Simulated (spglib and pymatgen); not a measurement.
Consider the following.

```xyz
16
Lattice="7.2850 0.0000 0.0000 0.0000 6.3964 0.0000 0.0000 0.0000 6.1002" Properties=species:S:1:pos:R:3 pbc="T T T"
Zn     3.6425     4.1595     2.0965
Zn     0.0000     2.2369     5.1466
Si     0.0000     4.2887     2.1055
Si     3.6425     2.1077     5.1556
Cu     1.8011     1.1003     2.0357
Cu     1.8414     5.2961     5.0858
Cu     5.4839     1.1003     2.0357
Cu     5.4437     5.2961     5.0858
S      0.0000     2.2760     2.8140
S      3.6425     4.1204     5.8641
S      1.7309     5.3354     2.8248
S      1.9116     1.0610     5.8749
S      5.5541     5.3354     2.8248
S      5.3734     1.0610     5.8749
S      3.6425     2.0412     3.0149
S      0.0000     4.3552     6.0650
```

Q: What is the symmetry of this crystal? Give space group, standard cell and sites.

A: Orthorhombic, point group mm2, Pearson symbol oP16; the primitive cell holds 16 atoms. Sites, in one of the equivalent choices of origin:

Space group Pmn2₁ (No. 31); a = 7.285 Å, b = 6.396 Å, c = 6.100 Å, α = 90.00°, β = 90.00°, γ = 90.00°

```csv
atom,site,symmetry,x,y,z
Zn,2a,m..,0.0000,0.3497,0.8437
Si,2a,m..,0.0000,0.6705,0.3452
Cu,4b,1,0.2472,0.1720,0.3337
S,2a,m..,0.0000,0.3558,0.4613
S,4b,1,0.2624,0.1659,0.9631
S,2a,m..,0.5000,0.3191,0.4942
```

The structure is the DFT-relaxed one (GGA, GGA+U or r2SCAN) of Materials Project entry mp-977414. Worked out with spglib and pymatgen to 0.01 Å.
